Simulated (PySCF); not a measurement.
Gas-phase reaction: Cl + C2H6 → CH2Cl + CH4

Energies from PySCF, thermal terms from the rigid-rotor harmonic-oscillator model, ideal gas at 1 bar. † marks an energy on the PBE0/def2-TZVP geometry and frequencies. CCSD(T) freezes the core. Open shells (unrestricted): Cl (multiplicity 2), CH2Cl (multiplicity 2); the rest are closed-shell singlets. Spin-orbit splitting is ignored; it lowers the true energy and changes the entropy of Cl. B3LYP is the form with VWN-RPA correlation. CH2Cl: computed as isolated molecules; such fragments, hydroxides, amides, oligomers or adducts are transient or little studied in the gas. CCSD(T) isn't extrapolated to the basis-set limit.

```
level                ΔH°(298 K), kJ
-------------------  --------------
B3LYP/def2-TZVP†                 -4
CCSD(T)/def2-TZVPP†               ?
HF/def2-TZVP†                    26
M06-2X/def2-TZVP†                 2
ωB97M-V/def2-TZVP†                ?
```

Question: Complete the blanks.

Answer: 
- CCSD(T)/def2-TZVPP†, ΔH°(298 K), kJ: 9
- ωB97M-V/def2-TZVP†, ΔH°(298 K), kJ: -1
